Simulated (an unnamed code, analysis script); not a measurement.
Entries from a set of simulations; values are calculated unless marked as measured.

## FeGe: energy against the total moment

Symmetry: P6/mmm, No. 191, hexagonal system. The conventional cell has a = 4.998 Å, b = 4.998 Å, c = 4.116 Å, α = 90.00°, β = 90.00°, γ = 120.00°. Fe has 4 Fe at 2.50 Å and 6 Ge at 2.50 to 2.51 Å nearest. Nearest to Ge lie 6 Fe at 2.50 Å. Nearest to Ge lie 6 Fe at 2.51 Å. Farther neighbours are not listed.

```xyz
6
Lattice="4.9976 0.0000 0.0000 -2.4988 4.3281 0.0000 0.0000 0.0000 4.1158" Properties=species:S:1:pos:R:3 pbc="T T T"
Fe    2.4988    0.0000    0.0000
Fe    1.2494    2.1640    0.0000
Fe   -1.2494    2.1640    0.0000
Ge    0.0000    0.0000    0.0000
Ge    0.0000    2.8854    2.0579
Ge    2.4988    1.4427    2.0579
```

```
method                                             : PBE, PAW set soft_2; collinear runs at fixed total moment and in a field on the spins (and 4 further levels or steps)
program                                            : the unnamed code and analysis script 1
settings of one run                                : cutoff 420 eV, 9×9×9 k-mesh, Fermi-Dirac occupations, smearing width 0.05 eV
notes                                              : The program’s warnings: seeded moment not kept.
state of the free run                              : ferromagnetic
net moment of the free run                         : 4.19 μB
energy of the free run from the state without spin : -771 meV a cell
lowest of the fixed moments tried                  : M = 4.232 μB, -771 meV
dM/dB between 0 and 300 T                          : 0.340 μB a cell per 1000 T
```

At this level the system is magnetic: the free run keeps 1.49 μB on the largest site. No other order was typed. Among the fixed moments, E(M) falls 771 meV below the state without spin and is lowest near 4.232 μB on this grid.

Wall times in the study that this comes from, which may hold more runs than are used here (unnamed code, FeGe, 6 atoms, cutoff 420 eV), on shared hosts:

| run | level | k-mesh | hardware | runs | wall time |
| --- | --- | --- | --- | --- | --- |
| SCF | PBE, spin-polarised | 8×8×8 | 1 thread of Arm Neoverse V1 | 1 | 67 s |
| SCF, from a saved state | PBE, spin-polarised | 9×9×9 | 2 threads of Arm Neoverse V1 | 1 | 19 s |
| SCF | PBE | 9×9×9 | 1 thread of Arm Neoverse V1 | 2 | 15 to 17 s each |
| SCF | PBE, spin-polarised | 9×9×9 | 1 thread of Arm Neoverse V1 | 13 | 63 s to 5.2 min each |

Each time is that of one step. Some steps read the files of earlier runs, which need not all be listed here.

[Logs and program files are shortened in this print: banners, set-up blocks, solver, clock and traceback lines can be left out without a mark of their own.]

[Logs are printed without paths, hosts, clocks, repeated set-up lines and the standing remarks that a program may print on its own settings, such as how far it seeks lower states.]

[Hosts, paths, dates, database ids (printed as entryN), source tags and the programs' standing remarks are cut or masked in the printed files.]
